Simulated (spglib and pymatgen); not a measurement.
Space group P4₂/mbc (No. 135); a = b = 8.226 Å, c = 5.624 Å, α = β = γ = 90.00°

```
atom  site  symmetry       x       y       z
----  ----  --------  ------  ------  ------
Ni      4d      2.22  0.0000  0.5000  0.2500
As      8h       m..  0.1703  0.1828  0.0000
O       8g       ..2  0.3188  0.1812  0.2500
O       8h       m..  0.1375  0.3920  0.0000
```

Problem. With the formal charges Ni +2, As +3, O -2, give the electrostatic site potentials and the Ewald energy per formula unit.

Solution. Ewald energy -215.95 eV per Ni(AsO2)2 (-20836 kJ/mol). Potentials: Ni (4d) -30.11 V, As (8h) -32.58 V, O (8g) 22.75 V, O (8h) 21.30 V (zero of potential: the cell average). This is the point-charge term alone, without repulsion, polarisation or covalency.

The structure is the DFT-relaxed one (GGA, GGA+U or r2SCAN) of Materials Project entry mp-1096784. Worked out with spglib and pymatgen to 0.01 Å.
